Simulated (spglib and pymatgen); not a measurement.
Consider the following.

```yaml
crystal:
  lattice:
    - [21.41952, 0.00000, 0.00000]
    - [0.00000, 3.80073, 0.00000]
    - [0.00000, 0.00000, 3.96684]
  atoms:
    - { symbol: Nb, position: [0.93435, 0.25000, 0.54684] }
    - { symbol: Nb, position: [0.06565, 0.75000, 0.45316] }
    - { symbol: Nb, position: [0.56565, 0.75000, 0.04684] }
    - { symbol: Nb, position: [0.43435, 0.25000, 0.95316] }
    - { symbol: I, position: [0.67200, 0.25000, 0.99722] }
    - { symbol: I, position: [0.32800, 0.75000, 0.00278] }
    - { symbol: I, position: [0.82800, 0.75000, 0.49722] }
    - { symbol: I, position: [0.17200, 0.25000, 0.50278] }
    - { symbol: O, position: [0.42820, 0.25000, 0.49673] }
    - { symbol: O, position: [0.57180, 0.75000, 0.50327] }
    - { symbol: O, position: [0.07180, 0.75000, 0.99673] }
    - { symbol: O, position: [0.92820, 0.25000, 0.00327] }
    - { symbol: O, position: [0.46846, 0.75000, 0.00667] }
    - { symbol: O, position: [0.53154, 0.25000, 0.99333] }
    - { symbol: O, position: [0.03154, 0.25000, 0.50667] }
    - { symbol: O, position: [0.96846, 0.75000, 0.49333] }
```

Q: Reduce this cell to its standard setting and name the space group.

A: Orthorhombic, point group mmm, Pearson symbol oP16; the primitive cell holds 16 atoms. Sites, in one of the equivalent choices of origin:

Space group Pnma (No. 62); a = 21.420 Å, b = 3.801 Å, c = 3.967 Å, α = β = γ = 90.00°

```csv
atom,site,symmetry,x,y,z
Nb,4c,.m.,0.0656,0.7500,0.4532
I,4c,.m.,0.1720,0.2500,0.5028
O,4c,.m.,0.4282,0.2500,0.4967
O,4c,.m.,0.0315,0.2500,0.5067
```

Coordinates from mp-557685 of the Materials Project (computed, not measured). Worked out with spglib and pymatgen to 0.01 Å.
